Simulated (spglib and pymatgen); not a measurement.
```
HfVGe
1.0
   -1.83887     1.83887     7.14689
    1.83887    -1.83887     7.14689
    1.83887     1.83887    -7.14689
Hf V Ge
2 2 2
Direct
  0.67701   0.67701   0.00000
  0.32299   0.32299   0.00000
  0.50000   0.00000   0.50000
  0.00000   0.50000   0.50000
  0.12865   0.12865   0.00000
  0.87135   0.87135   0.00000
```

Task: Compute the reciprocal basis b1, b2, b3 (a_i·b_j = 2π δ_ij).

Result: rows in 1/Å:
```
0.0000  1.7084  0.4396
1.7084  0.0000  0.4396
1.7084  1.7084  0.0000
```

Zone volume 2.566 Å⁻³.

Task: Reduce the Γ-centred 9×9×9 Monkhorst–Pack mesh by symmetry and time reversal: how many points are left?

Result: 75 of 729.

The structure is the DFT-relaxed one (GGA, GGA+U or r2SCAN) of Materials Project entry mp-10312. By spglib and pymatgen, symprec 0.01 Å.
